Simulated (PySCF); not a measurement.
Gas-phase reaction: InCl3 + 3 HCl = InH3 + 6 Cl

Method: PySCF energies plus ideal-gas RRHO corrections (1 bar). † marks an energy on the PBE0/def2-TZVP geometry and frequencies; other levels use their own. CCSD(T) freezes the core. Open shells (unrestricted): Cl (multiplicity 2, electronic degeneracy 6); the rest are closed-shell singlets. Spin-orbit splitting is ignored; it lowers the true energy and changes the entropy of Cl. B3LYP is the form with VWN-RPA correlation. In: scalar-relativistic def2 core potential, no spin-orbit coupling. InH3: computed as isolated molecules; such fragments, hydroxides, amides, oligomers or adducts are transient or little studied in the gas. CCSD(T) isn't extrapolated to the basis-set limit; its ΔH°(298 K) is 1433.6 kJ in def2-SVP and 1528.9 kJ in def2-TZVPP. The harmonic model lacks anharmonicity and excited electronic states, which grow with temperature; levels with a mode under 35 cm⁻¹ are left out. Soft modes under 120 cm⁻¹ make the harmonic entropy rough for InCl3.

| level | ΔE electronic, kJ | ΔH°(298 K), kJ | ΔS°(298 K), J/K | ΔG°(1000 K), kJ |
|---|---|---|---|---|
| B3LYP/def2-TZVP† | 1516 | 1501 | 337 | 1158 |
| BLYP/def2-TZVP† | 1513 | 1498 | 337 | 1155 |
| CCSD(T)/def2-SVP† | 1448 | 1434 | 337 | 1090 |
| PBE/def2-TZVP† | 1620 | 1605 | 337 | 1262 |
| PBE0/def2-SVP† | 1558 | 1543 | 337 | 1200 |
| PBE0/def2-TZVP | 1585 | 1570 | 337 | 1227 |
| r2SCAN/def2-TZVP† | 1604 | 1589 | 337 | 1246 |
| LDA/def2-TZVP† | 1837 | 1822 | 337 | 1479 |
| ωB97X-V/def2-TZVP† | 1584 | 1569 | 337 | 1226 |
ΔH° is lowest at CCSD(T)/def2-SVP† and highest at LDA/def2-TZVP†. No reference value is set beside these.
